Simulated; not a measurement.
# Decaying states in the gap of SrBeAg2S2F2

A new crystal, SrBeAg2S2F2: structure, gap and complex bands. It is built by putting Be for part of the Sr in the SrAgSF structure of space group P4/nmm, with the volume rescaled by atomic radii. The parent structure comes from the Materials Project.

Calculated with an electronic-structure code; PBE DFT, plane waves, PAW files, in the first sound run; inputs show where later runs differ.

The structure was built from a prototype and need not be the compound's stable phase.

## 1. Starting point

The structure is tetragonal, space group P4mm (No. 99). The conventional cell has a = 3.852 Å, b = 3.852 Å, c = 8.559 Å, α = 90.00°, β = 90.00°, γ = 90.00°. Nearest to Be lie 4 F at 2.34 Å. Nearest to Sr lie 4 F at 2.34 Å and 4 S at 3.02 Å. Nearest to Ag lie 4 S at 2.53 Å and 4 Ag at 2.72 Å. Nearest to S lie 4 Ag at 2.53 Å and 4 Sr at 3.02 Å. Nearest to S lie 4 Ag at 2.53 Å. F has 2 Sr at 2.34 Å and 2 Be at 2.34 Å nearest. It derives from SrAgSF. Be for part of the Sr in the SrAgSF structure of space group P4/nmm. Farther neighbours and most contacts between anions are not listed.

Structure file:

```cif
data_structure
_symmetry_space_group_name_H-M 'P 1'
_symmetry_Int_Tables_number 1
_cell_length_a 3.8516
_cell_length_b 3.8516
_cell_length_c 8.5589
_cell_angle_alpha 90.000
_cell_angle_beta 90.000
_cell_angle_gamma 90.000
_cell_volume 126.97
loop_
_atom_site_label
_atom_site_type_symbol
_atom_site_fract_x
_atom_site_fract_y
_atom_site_fract_z
_atom_site_occupancy
Be1 Be 0.00000 0.50000 0.84394 1
Sr2 Sr 0.50000 0.00000 0.15606 1
Ag3 Ag 0.50000 0.50000 0.50000 1
Ag4 Ag 0.00000 0.00000 0.50000 1
S5 S 0.00000 0.50000 0.30829 1
S6 S 0.50000 0.00000 0.69171 1
F7 F 0.50000 0.50000 0.00000 1
F8 F 0.00000 0.00000 0.00000 1
```

## 2. Relaxing the new crystal

The substituted atoms don't fit the parent's cell, so cell and atoms relax together. A small smearing keeps the run stable in case the gap closes on the way.

File input.yaml:

```yaml
crystal:
  lattice:
    - [3.8515728272, 0.0, 0.0]
    - [0.0, 3.8515728272, 0.0]
    - [0.0, 0.0, 8.558884801]
  atoms:
    - { symbol: Be, position: [0.0, 0.5, 0.843945] }
    - { symbol: Sr, position: [0.5, 0.0, 0.156055] }
    - { symbol: Ag, position: [0.5, 0.5, 0.5] }
    - { symbol: Ag, position: [0.0, 0.0, 0.5] }
    - { symbol: S, position: [0.0, 0.5, 0.308293] }
    - { symbol: S, position: [0.5, 0.0, 0.691707] }
    - { symbol: F, position: [0.5, 0.5, 0.0] }
    - { symbol: F, position: [0.0, 0.0, 0.0] }
kpoints:
  mp_grid: { grid: [6, 6, 4] }
scf:
  occupations: { method: gaussian, width: 0.03 }
hamiltonian:
  xc: pbe
output:
  forces: true
  stress: true
relax:
  f_tol: 0.02
  max_steps: 60
  cell: {}
```

Launch:

```
> dft run input.yaml --threads 2 --pin off --max-ram 4096MiB --backend cpu --events-out ev --progress --plain --runs-dir out
```

Numbers of over 12 decimals in the logs are rounded to 6 here.

The program printed:

```text
Engine: dft, x86_64-unknown-linux-gnu
Pseudopotentials: kind: paw
Pseudopotential: Be, paw, valence charge 2, recommended cutoff 420 eV (normal), Be.paw
Pseudopotential: Sr, paw, valence charge 10, recommended cutoff 420 eV (normal), Sr.paw
Pseudopotential: Ag, paw, valence charge 19, recommended cutoff 420 eV (normal), Ag.paw
Pseudopotential: S, paw, valence charge 6, recommended cutoff 420 eV (normal), S.paw
Pseudopotential: F, paw, valence charge 7, recommended cutoff 420 eV (normal), F.paw
Functional definition: PBE
  parameter kappa = 0.804
  parameter beta = 0.066725
  exchange = pbe_x(kappa = kappa, mu = beta*pi^2/3)
  correlation = pbe_c(beta = beta)
Crystal: 8 atoms, lattice volume = 126.968 Å³
Basis set: ecut = 420 eV, 2493 PW (Γ), exchange–correlation on 54×54×120 points (8 copies of the dense FFT grid, shifted against one another)
Bands: 46, of which v1, the nominal top of the filled ones, is band 38 counted from 1 (37 counted from 0)
Symmetry: 8 space group operations
Space group: P4mm (ITA 99), of the structure as read, at distance tolerance 5.0e-5 Å
k-points: 30 of 144 (time reversal used)
Non-local potential: Be, projectors of the file, l = 0: 2, l = 1: 2, l = 2: 1
Non-local potential: Sr, projectors of the file, l = 0: 3, l = 1: 2, l = 2: 2
Non-local potential: Ag, projectors of the file, l = 0: 3, l = 1: 2, l = 2: 2, l = 3: 1
Non-local potential: S, projectors of the file, l = 0: 2, l = 1: 2, l = 2: 2
Non-local potential: F, projectors of the file, l = 0: 2, l = 1: 2, l = 2: 1
PAW form: soft (Blöchl's): semilocal exchange-correlation on the pseudo side does not see the compensation charge
PAW one-centre angular grid: Be, 110 points (default); XC on 64 Gauss nodes
PAW one-centre angular grid: Sr, 110 points (default); XC on 64 Gauss nodes
PAW one-centre angular grid: Ag, 590 points (default); XC on 64 Gauss nodes
PAW one-centre angular grid: S, 110 points (default); XC on 64 Gauss nodes
PAW one-centre angular grid: F, 110 points (default); XC on 64 Gauss nodes
Initial density: superposition of atomic densities (neutral atoms: chi_scale 0, normalization atom), corrected by the library's trained network
Initial wavefunctions: pseudopotential atomic-orbital guess
Functional: x = pbe(κ = 0.804, μ = 0.219515), c = pbe(β = 0.066725)
SCF iter   1: F=—  HF=-22241.967184 eV  |F-HF|=—  |Δ(HF+E_count)|=         —  Δρ=5.06e-3  dr2=1.12e-1  ethr=1.77e-3  ⟨swp⟩=8.1  Hψ=6148  notcnv=0  defer=10
preconditioner: auto → Resta (q_TF=auto, 2.505 Å⁻¹)  ε∞=5.9  [insulator: Δε(μ)=0.131 eV  Ē_g=11.392 eV  σ=0.030 eV  W_gap=0.60  n_scr=38 (ndim 8)  ℏωp=25.1 eV  f_vac=0.003  D(μ)=2.12/eV (n_scr^D=8)  ε∞_Penn≈5.9]
SCF iter   2: F=—  HF=-22241.955229 eV  |F-HF|=—  |Δ(HF+E_count)|=   1.20e-2  Δρ=2.23e-3  dr2=1.32e-2  ethr=1.47e-4  ⟨swp⟩=2.9  Hψ=2049  notcnv=0  defer=69
preconditioner: auto → Kerker (q_TF=auto, 2.505 Å⁻¹)  [metal: Δε(μ)=0.016 eV  Ē_g=11.332 eV  σ=0.030 eV  W_gap=0.28  n_scr=38 (ndim 8)  ℏωp=25.1 eV  f_vac=0.003  D(μ)=2.38/eV (n_scr^D=16)]
SCF iter   3: F=—  HF=-22241.953855 eV  |F-HF|=—  |Δ(HF+E_count)|=   1.37e-3  Δρ=9.53e-4  dr2=2.56e-3  ethr=1.73e-5  ⟨swp⟩=2.7  Hψ=1955  notcnv=0  defer=69
SCF iter   4: F=—  HF=-22241.953640 eV  |F-HF|=—  |Δ(HF+E_count)|=   2.15e-4  Δρ=3.25e-4  dr2=2.63e-4  ethr=3.37e-6  ⟨swp⟩=2.0  Hψ=1561  notcnv=0  defer=69
SCF iter   5: F=—  HF=-22241.953616 eV  |F-HF|=—  |Δ(HF+E_count)|=   2.42e-5  Δρ=1.59e-4  dr2=6.08e-5  ethr=3.46e-7  ⟨swp⟩=2.0  Hψ=1858  notcnv=0  defer=69
SCF iter   6: F=—  HF=-22241.953570 eV  |F-HF|=—  |Δ(HF+E_count)|=   4.59e-5  Δρ=7.43e-5  dr2=1.62e-5  ethr=8.00e-8  ⟨swp⟩=2.1  Hψ=2001  notcnv=0  defer=69
SCF iter   7: F=—  HF=-22241.953568 eV  |F-HF|=—  |Δ(HF+E_count)|=   1.92e-6  Δρ=3.45e-5  dr2=4.31e-6  ethr=2.14e-8  ⟨swp⟩=2.0  Hψ=1954  notcnv=0  defer=69
SCF iter   8: F=—  HF=-22241.953567 eV  |F-HF|=—  |Δ(HF+E_count)|=   5.81e-7  Δρ=9.94e-6  dr2=9.85e-7  ethr=5.67e-9  ⟨swp⟩=2.4  Hψ=1796  notcnv=0  defer=69
SCF iter   9: F=—  HF=-22241.953567 eV  |F-HF|=—  |Δ(HF+E_count)|=   1.74e-7  Δρ=4.96e-6  dr2=1.64e-7  ethr=1.30e-9  ⟨swp⟩=2.0  Hψ=1435  notcnv=0  defer=69
SCF iter  10: F=-22241.953567 eV  HF=-22241.953567 eV  |F-HF|=2.25e-8  |Δ(HF+E_count)|=   2.81e-8  Δρ=2.15e-6  dr2=3.02e-8  ethr=1.32e-10  ⟨swp⟩=4.3  Hψ=4323  notcnv=0
SCF 1 converged in 10 iterations: F = -22241.953567 eV  dr2 = 3.02e-8
  greatest PAW one-centre occupation: 1.000 electrons in one spin orbital (limit 2), on the Ag atom at site 3 (counted from 0), in its partial waves of l = 0
relax step   1: F+E_penalty+E_count = -22241.95356721 eV  Δ(F+E_penalty+E_count) = +0.000e0 eV  max|allowed force component| = 2.376e0 eV/Å  Δτ_max = 0.0000 Å  P = +8.228 GPa  Ω = 126.968 Å³  (10 SCF iters, dr2 threshold 1.00e-7 eV, accepted)
Crystal: 8 atoms, lattice volume = 134.083 Å³
Basis set: ecut = 420 eV, 2653 PW (Γ), exchange–correlation on 54×54×120 points (8 copies of the dense FFT grid, shifted against one another)
Initial density: handed on by an earlier stage of this run
Initial wavefunctions: those handed on with the density
iter 1 solved again at ethr=1.12e-3 eV; its pass at ethr=3.10e-3 eV (dr2=8.55e-1 eV) is discarded
SCF iter   1: F=—  HF=-22243.149812 eV  |F-HF|=—  |Δ(HF+E_count)|=         —  Δρ=2.78e-2  dr2=8.70e-1  ethr=1.12e-3  ⟨swp⟩=1.6  Hψ=6826  notcnv=0
preconditioner: auto → Resta (q_TF=auto, 2.482 Å⁻¹)  ε∞=5.7  [insulator: Δε(μ)=0.125 eV  Ē_g=11.255 eV  σ=0.030 eV  W_gap=0.58  n_scr=38 (ndim 8)  ℏωp=24.4 eV  f_vac=0.001  D(μ)=2.69/eV (n_scr^D=16)  ε∞_Penn≈5.7]
SCF iter   2: F=—  HF=-22242.911368 eV  |F-HF|=—  |Δ(HF+E_count)|=   2.38e-1  Δρ=1.32e-2  dr2=2.35e-1  ethr=1.12e-3  ⟨swp⟩=2.2  Hψ=2289  notcnv=0
SCF iter   3: F=—  HF=-22242.835625 eV  |F-HF|=—  |Δ(HF+E_count)|=   7.57e-2  Δρ=4.66e-3  dr2=1.72e-2  ethr=3.09e-4  ⟨swp⟩=3.3  Hψ=2654  notcnv=0
SCF iter   4: F=—  HF=-22242.831709 eV  |F-HF|=—  |Δ(HF+E_count)|=   3.92e-3  Δρ=1.38e-3  dr2=2.65e-3  ethr=2.26e-5  ⟨swp⟩=2.0  Hψ=2655  notcnv=0  defer=67
SCF iter   5: F=—  HF=-22242.831385 eV  |F-HF|=—  |Δ(HF+E_count)|=   3.24e-4  Δρ=2.86e-4  dr2=2.31e-4  ethr=3.48e-6  ⟨swp⟩=2.1  Hψ=1789  notcnv=0  defer=67
SCF iter   6: F=—  HF=-22242.831389 eV  |F-HF|=—  |Δ(HF+E_count)|=   3.75e-6  Δρ=9.53e-5  dr2=1.79e-5  ethr=3.04e-7  ⟨swp⟩=2.0  Hψ=2110  notcnv=0  defer=67
SCF iter   7: F=—  HF=-22242.831393 eV  |F-HF|=—  |Δ(HF+E_count)|=   4.50e-6  Δρ=4.85e-5  dr2=3.15e-6  ethr=2.36e-8  ⟨swp⟩=2.0  Hψ=2089  notcnv=0  defer=67
[...]
relax step  20: F+E_penalty+E_count = -22244.18047093 eV  Δ(F+E_penalty+E_count) = -7.602e-2 eV  max|allowed force component| = 3.175e-3 eV/Å  Δτ_max = 0.0000 Å  P = +0.804 GPa  Ω = 149.812 Å³  stress off target by 8.59e-1 GPa  SCF on the basis re-selected at this cell (its energy is not comparable with the rows above)  (8 SCF iters)
relax step  21: F+E_penalty+E_count = -22244.18750868 eV  Δ(F+E_penalty+E_count) = -7.038e-3 eV  max|allowed force component| = 5.553e-2 eV/Å  Δτ_max = 0.0506 Å  P = +0.215 GPa  Ω = 153.554 Å³  energy of the carried Pulay correction = -4.867e-3 eV  (8 SCF iters, dr2 threshold 8.00e-7 eV, accepted)
relax step  22: F+E_penalty+E_count = -22244.18696442 eV  Δ(F+E_penalty+E_count) = +5.443e-4 eV  max|allowed force component| = 5.664e-2 eV/Å  Δτ_max = 0.0342 Å  P = -0.015 GPa  Ω = 155.995 Å³  energy of the carried Pulay correction = -8.637e-3 eV  (8 SCF iters, dr2 threshold 1.93e-7 eV, accepted)
relax step  23: F+E_penalty+E_count = -22244.18427198 eV  Δ(F+E_penalty+E_count) = +2.692e-3 eV  max|allowed force component| = 9.084e-2 eV/Å  Δτ_max = 0.0393 Å  P = +0.213 GPa  Ω = 157.631 Å³  energy of the carried Pulay correction = -1.151e-2 eV  (8 SCF iters, dr2 threshold 2.00e-7 eV, accepted)
relax step  24: F+E_penalty+E_count = -22244.18549034 eV  Δ(F+E_penalty+E_count) = -1.218e-3 eV  max|allowed force component| = 3.270e-2 eV/Å  Δτ_max = 0.0161 Å  P = -0.039 GPa  Ω = 157.381 Å³  energy of the carried Pulay correction = -1.104e-2 eV  (6 SCF iters, dr2 threshold 5.16e-7 eV, accepted)
relax step  25: F+E_penalty+E_count = -22244.18588727 eV  Δ(F+E_penalty+E_count) = -3.969e-4 eV  max|allowed force component| = 1.026e-2 eV/Å  Δτ_max = 0.0046 Å  P = -0.010 GPa  Ω = 157.260 Å³  energy of the carried Pulay correction = -1.082e-2 eV  (7 SCF iters, dr2 threshold 6.68e-8 eV, accepted)
relax step  26: F+E_penalty+E_count = -22244.19809133 eV  Δ(F+E_penalty+E_count) = -1.220e-2 eV  max|allowed force component| = 1.011e-2 eV/Å  Δτ_max = 0.0000 Å  P = +0.026 GPa  Ω = 157.260 Å³  stress off target by 1.14e-1 GPa  SCF on the basis re-selected at this cell (its energy is not comparable with the rows above)  (7 SCF iters)
relax step  27: F+E_penalty+E_count = -22244.19752053 eV  Δ(F+E_penalty+E_count) = +5.708e-4 eV  max|allowed force component| = 1.874e-2 eV/Å  Δτ_max = 0.0125 Å  P = -0.016 GPa  Ω = 158.063 Å³  energy of the carried Pulay correction = -9.794e-4 eV  (8 SCF iters, dr2 threshold 3.23e-8 eV, accepted)
relax step  28: F+E_penalty+E_count = -22244.19651688 eV  Δ(F+E_penalty+E_count) = +1.004e-3 eV  max|allowed force component| = 1.589e-2 eV/Å  Δτ_max = 0.0281 Å  P = +0.036 GPa  Ω = 158.843 Å³  energy of the carried Pulay correction = -1.973e-3 eV  (11 SCF iters, rejected (line search))
relax step  29: F+E_penalty+E_count = -22244.19717831 eV  Δ(F+E_penalty+E_count) = +3.422e-4 eV  max|allowed force component| = 3.298e-3 eV/Å  Δτ_max = 0.0076 Å  P = -0.009 GPa  Ω = 158.465 Å³  energy of the carried Pulay correction = -1.496e-3 eV  (11 SCF iters, accepted)
relax step  30: F+E_penalty+E_count = -22244.19689585 eV  Δ(F+E_penalty+E_count) = +2.825e-4 eV  max|allowed force component| = 3.073e-3 eV/Å  Δτ_max = 0.0074 Å  P = +0.007 GPa  Ω = 158.710 Å³  energy of the carried Pulay correction = -1.817e-3 eV  (10 SCF iters, accepted)
iter 1 solved again at ethr=4.88e-6 eV; its pass at ethr=3.10e-3 eV (dr2=3.71e-3 eV) is discarded
SCF iter   1: F=—  HF=-22244.198873 eV  |F-HF|=—  |Δ(HF+E_count)|=         —  Δρ=7.75e-5  dr2=1.44e-6  ethr=4.88e-6  ⟨swp⟩=3.1  Hψ=10053  notcnv=0
eigensolver tolerance schedule: the retry pair's looser diagonalisation over-reported the residual by 2571.61 of it (diagonalisation noise at an unbounded share of the residual, at the tolerance the schedule requests for it); recorded, not acted on — ethr = c·dr2/N_el stays at c = 1.0e-1
preconditioner: auto → Resta (q_TF=auto, 2.413 Å⁻¹)  ε∞=5.6  [insulator: Δε(μ)=0.425 eV  Ē_g=10.086 eV  σ=0.030 eV  W_gap=1.00  n_scr=38 (ndim 8)  ℏωp=21.7 eV  f_vac=0.140  D(μ)=0.00/eV (n_scr^D=0)  ε∞_Penn≈5.6]
SCF iter   2: F=—  HF=-22244.198957 eV  |F-HF|=—  |Δ(HF+E_count)|=   8.34e-5  Δρ=3.54e-5  dr2=4.59e-7  ethr=1.90e-9  ⟨swp⟩=3.5  Hψ=3548  notcnv=0
SCF iter   3: F=—  HF=-22244.198959 eV  |F-HF|=—  |Δ(HF+E_count)|=   2.22e-6  Δρ=1.69e-5  dr2=5.87e-8  ethr=6.03e-10  ⟨swp⟩=2.0  Hψ=1641  notcnv=0
SCF iter   4: F=—  HF=-22244.198959 eV  |F-HF|=—  |Δ(HF+E_count)|=   5.72e-7  Δρ=7.76e-7  dr2=8.66e-10  ethr=7.72e-11  ⟨swp⟩=2.0  Hψ=2075  notcnv=0
SCF iter   5: F=—  HF=-22244.198959 eV  |F-HF|=—  |Δ(HF+E_count)|=  1.02e-10  Δρ=3.43e-7  dr2=1.36e-10  ethr=1.00e-12  ⟨swp⟩=6.0  Hψ=5904  notcnv=0
SCF iter   6: F=-22244.198959 eV  HF=-22244.198959 eV  |F-HF|=3.64e-12  |Δ(HF+E_count)|=  1.31e-10  Δρ=1.41e-7  dr2=3.56e-11  ethr=1.00e-12  ⟨swp⟩=5.0  Hψ=4998  notcnv=0
SCF 31 converged in 6 iterations: F = -22244.198959 eV  dr2 = 3.56e-11
relax step  31: F+E_penalty+E_count = -22244.19895934 eV  Δ(F+E_penalty+E_count) = -2.063e-3 eV  max|allowed force component| = 3.015e-3 eV/Å  Δτ_max = 0.0000 Å  P = +0.013 GPa  Ω = 158.710 Å³  stress off target by 3.49e-2 GPa  SCF on the basis re-selected at this cell (its energy is not comparable with the rows above)  (6 SCF iters)
basis re-selected at this cell: Δ(F+E_penalty+E_count) = -2.063e-3 eV, ΔP = +0.006 GPa vs the last step (what re-selecting the basis moved, of the pressure what is left beyond the Pulay correction that the steps carried, after the strain that the cell walked since its last selection, with what the two solves' SCF thresholds leave and, on support functions, any second-order correction that the steps lacked; it is no m [...]
SCF converged after 6 iterations
Free energy (F): -22244.198959 eV
Harris-Foulkes:  -22244.198959 eV  (|F-HF|=3.64e-12)
Internal energy: -22244.198959 eV  (E = F + TS)
E sigma→0 (E₀):  -22244.198959 eV
Fermi energy:    7.697270 eV
--- Per-component energies (eV) ---
  E_band       = -973.417657
  E_kinetic    = 1944.134127
  E_local      = -10880.478063  (includes V_loc(G=0)·N_el)
  E_nonlocal   = 570.948510
  E_hartree    = 4715.505106
  E_xc         = -915.592121
  E_vxc        = -1030.564733  (∫ρ·V_xc dr)
  E_paw        = -12160.490356  (= ΣΔE_a)
  E_vpaw       = -1008.472942  (= ΣTr[D̂ρ^β])
  E_aug_tail   = 0.004745  (compensation charges beyond the density's cutoff)
  E_ewald      = -5518.230907
  E_smearing   = -0.000000  (= −TS)
  E_closure    = -0.000000  (closes the sum)
  Σ components = -22244.198959   (vs F -22244.198959, Δ=0.00e0)
--- Forces (eV/Å), atoms counted from 1 ---
  atom   1  Be    -0.00000000    -0.00000000    -0.00147321
  atom   2  Sr    -0.00000000     0.00000000     0.00301402
  atom   3  Ag    -0.00000000     0.00000000     0.00001123
  atom   4  Ag     0.00000000    -0.00000000     0.00001123
  atom   5  S      0.00000000    -0.00000000    -0.00082649
  atom   6  S     -0.00000000    -0.00000000     0.00091215
  atom   7  F      0.00000000    -0.00000000    -0.00082668
  atom   8  F      0.00000000     0.00000000    -0.00082668
  max |Σ_I F_I| component: 4.43e-6 eV/Å
--- Stress (GPa, compression-positive) ---
        0.002234      -0.000000      -0.000000
       -0.000000       0.002234      -0.000000
       -0.000000      -0.000000       0.034936
  P = ⅓ Tr σ = 0.0131 GPa (0.131 kbar)
--- Relaxed structure (28 steps of the walk, 25 accepted, 3 SCFs on fresh bases) ---
  F+E_penalty+E_count = -22244.19895934 eV   max|allowed force component| = 3.015e-3 eV/Å   (the final SCF, on the basis selected at the relaxed cell)
  cell:  # Å, volume = 158.7100 Å³
    - [4.139809, 0, 0]
    - [0, 4.139809, 0.0]
    - [0, 0.0, 9.260696]
  atoms:
    - { symbol: Be, position: [0, 0.5, 1.013830] }
    - { symbol: Sr, position: [0.5, 0, 0.151504] }
    - { symbol: Ag, position: [0.5, 0.5, 0.501441] }
    - { symbol: Ag, position: [0, 0, 0.501441] }
    - { symbol: S, position: [0, 0.5, 0.231073] }
    - { symbol: S, position: [0.5, 0, 0.635346] }
    - { symbol: F, position: [0.5, 0.5, -0.017317] }
    - { symbol: F, position: [0, 0, -0.017317] }
```

It took 98 s on 2 threads of AMD EPYC 9R45, shared host; peak memory 0.57 GiB.

The steps of the relaxation (22 of 31):

| step | energy less that of the first step (eV) | largest force component (eV/Å) | pressure (GPa) | volume (Å³) |
| --- | --- | --- | --- | --- |
| 1 | 0.0000 | 2.3760 | 8.23 | 126.97 |
| 2 | -0.8778 | 0.8671 | 0.45 | 134.08 |
| 4 | -1.2385 | 0.7377 | -0.41 | 133.41 |
| 5 | -1.2875 | 0.3677 | 0.06 | 133.40 |
| 7 | -1.4220 | 0.4460 | 0.76 | 136.13 |
| 8 | -1.6247 | 0.7619 | 0.97 | 137.70 |
| 10 | -2.0177 | 1.6530 | 2.95 | 142.97 |
| 11 | -1.8184 | 1.3252 | -2.16 | 151.85 |
| 12 | -2.1358 | 0.2758 | 0.13 | 146.20 |
| 14 | -2.1472 | 0.1442 | -0.17 | 150.60 |
| 15 | -2.1500 | 0.0380 | -0.15 | 150.04 |
| 17 | -2.1509 | 0.0222 | 0.08 | 149.69 |
| 18 | -2.1509 | 0.0204 | 0.03 | 149.77 |
| 20* | -2.2269 | 0.0032 | 0.80 | 149.81 |
| 21 | -2.2339 | 0.0555 | 0.21 | 153.55 |
| 22 | -2.2334 | 0.0566 | -0.02 | 156.00 |
| 24 | -2.2319 | 0.0327 | -0.04 | 157.38 |
| 25 | -2.2323 | 0.0103 | -0.01 | 157.26 |
| 27 | -2.2440 | 0.0187 | -0.02 | 158.06 |
| 28 | -2.2429 | 0.0159 | 0.04 | 158.84 |
| 30 | -2.2433 | 0.0031 | 0.01 | 158.71 |
| 31* | -2.2454 | 0.0030 | 0.01 | 158.71 |

Relaxation steps marked * repeat the geometry before them on a plane-wave basis chosen anew for their cell, so energy and pressure can jump there. Other such steps can lie between the rows shown. Relaxation steps 11, 16, 28 were tried and not accepted.

Forces are held to the 8 operations that the run works with; a distortion that breaks them can't arise in this run.

| conventional cell, symmetrised | before | after | change |
| --- | --- | --- | --- |
| a (Å) | 3.852 | 4.140 | +7.5 % |
| b (Å) | 3.852 | 4.140 | +7.5 % |
| c (Å) | 8.559 | 9.261 | +8.2 % |
| volume (Å³/atom) | 15.87 | 19.84 | +25.0 % |

The atoms that moved most (Å, as changes of fractional coordinates times the final cell):

| atom | dx | dy | dz | length |
| --- | --- | --- | --- | --- |
| Be1 | 0.000 | 0.000 | 1.573 | 1.573 |
| S5 | 0.000 | 0.000 | -0.715 | 0.715 |
| S6 | 0.000 | 0.000 | -0.522 | 0.522 |
| F7 | 0.000 | 0.000 | -0.160 | 0.160 |
| F8 | 0.000 | 0.000 | -0.160 | 0.160 |
| Sr2 | 0.000 | 0.000 | -0.042 | 0.042 |
| Ag4 | 0.000 | 0.000 | 0.013 | 0.013 |
| Ag3 | 0.000 | 0.000 | 0.013 | 0.013 |

This step gave:

| Quantity | Value |
| --- | --- |
| free energy | -22244.1990 eV |
| Fermi energy | 7.697 eV |
| pressure | 0.01313 GPa |

The largest force component on a free atom ends at 0.0030 eV/Å.

[end of part 1 of 3]

[Logs are printed without paths, hosts, clocks, repeated set-up lines and the standing remarks that a program may print on its own settings, such as how far it seeks lower states.]

[Hosts, paths, dates, database ids (printed as entryN), source tags and the programs' standing remarks are cut or masked in the printed files.]

[New means built here by substitution; the compound itself may be known and measured.]
